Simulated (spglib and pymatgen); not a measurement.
Space group P-3m1 (No. 164); a = 3.887 Å, b = 3.887 Å, c = 16.336 Å, α = 90.00°, β = 90.00°, γ = 120.00°

```csv
atom,site,symmetry,x,y,z
Mg,2d,3m.,0.6667,0.3333,0.4032
Al,2d,3m.,0.3333,0.6667,0.1760
Se,2d,3m.,0.6667,0.3333,0.1117
Se,2d,3m.,0.3333,0.6667,0.3159
Se,1b,-3m.,0.0000,0.0000,0.5000
```

The cell is strained by -2 % along [010]; perpendicular directions and fractional coordinates are kept.

Problem. What space group results, and how do the sites split?

Solution. Monoclinic, point group 2/m (order 4, from 12), Pearson symbol mS18. Geometry alone; nothing is said of energy. Sites in one of the equivalent settings:

Space group C2/m (No. 12); a = 6.7330 Å, b = 3.8095 Å, c = 16.3360 Å, α = β = γ = 90.00°

| atom | site | symmetry | x | y | z |
|---|---|---|---|---|---|
| Mg | 4i | m | 0.3333 | 0.0000 | 0.4032 |
| Al | 4i | m | 0.1667 | 0.5000 | 0.1760 |
| Se | 4i | m | 0.3333 | 0.0000 | 0.1118 |
| Se | 4i | m | 0.1667 | 0.5000 | 0.3159 |
| Se | 2c | 2/m | 0.5000 | 0.5000 | 0.5000 |

The structure is the DFT-relaxed one (GGA, GGA+U or r2SCAN) of Materials Project entry mp-29624. Analysis: spglib and pymatgen, 0.01 Å.
